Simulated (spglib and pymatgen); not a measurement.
An unreduced description of a crystal follows.

```
CELL_PARAMETERS angstrom
      5.14401     1.20796    -4.21529
      8.73943     4.06824     0.99195
      8.45549    -1.76630     4.39285
ATOMIC_POSITIONS crystal
  F  0.39724 0.57885 0.97862
  F  0.29856 0.34419 0.64529
  F  0.69428 0.32219 0.33841
  F  0.90284 0.04679 0.27157
  F  0.19989 0.10954 0.31195
  F  0.16280 0.54679 0.27157
  F  0.40284 0.86619 0.95217
  F  0.25372 0.08215 0.57845
  F  0.89724 0.07885 0.97862
  F  0.19428 0.14159 0.01901
  F  0.79856 0.84419 0.64529
  F  0.69989 0.60954 0.31195
  F  0.34340 0.36619 0.95217
  F  0.93432 0.64159 0.01901
  F  0.75372 0.82219 0.33841
  F  0.84340 0.10623 0.71213
  F  0.43432 0.58215 0.57845
  F  0.66280 0.60623 0.71213
  Y  0.79856 0.49870 0.99078
  Y  0.29856 0.68968 0.29980
  Y  0.14405 0.84419 0.64529
  Y  0.45307 0.18968 0.29980
  Y  0.95307 0.34419 0.64529
  Y  0.64405 0.99870 0.99078
```

Question: Reduce this cell to its standard setting and name the space group.

Answer: Trigonal, point group -3m, Pearson symbol hP24; the primitive cell holds 24 atoms. Sites, in one of the equivalent choices of origin:

Space group P-3c1 (No. 165); a = b = 6.7593 Å, c = 6.9443 Å, α = β = 90.00°, γ = 120.00°

```csv
atom,site,symmetry,x,y,z
Y,6f,.2.,0.3455,0.3455,0.7500
F,12g,1,0.3737,0.3069,0.0789
F,4d,3..,0.3333,0.6667,0.1820
F,2a,32.,0.0000,0.0000,0.2500
```

Structure: Materials Project mp-1191736, relaxed with DFT. (spglib and pymatgen; tolerance 0.01 Å.)
